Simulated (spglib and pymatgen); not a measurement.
ZnNi in P4/mmm

Space group P4/mmm (No. 123); a = 2.697 Å, b = 2.697 Å, c = 3.182 Å, α = 90.00°, β = 90.00°, γ = 90.00°

```json
[
 {"atom": "Zn", "site": "1d", "symmetry": "4/mmm", "x": "0.5000", "y": "0.5000", "z": "0.5000"},
 {"atom": "Ni", "site": "1a", "symmetry": "4/mmm", "x": "0.0000", "y": "0.0000", "z": "0.0000"}
]
```

Question: What layers does a cut along (100) meet, and what is the surface unit cell?

Answer: Surface mesh 2.697 Å × 3.182 Å, angle 90.0°, area 8.58 Å². The stacking repeats (up to a lateral shift) every 2.697 Å. Layers (atoms within 0.1 Å grouped), per mesh:

```tsv
layer	height (Å)	atoms	gap to next (Å)
1	0.00	Zn	1.35
2	1.35	Ni	1.35
```

The structure is the DFT-relaxed one (GGA, GGA+U or r2SCAN) of Materials Project entry mp-429. By spglib and pymatgen, symprec 0.01 Å.
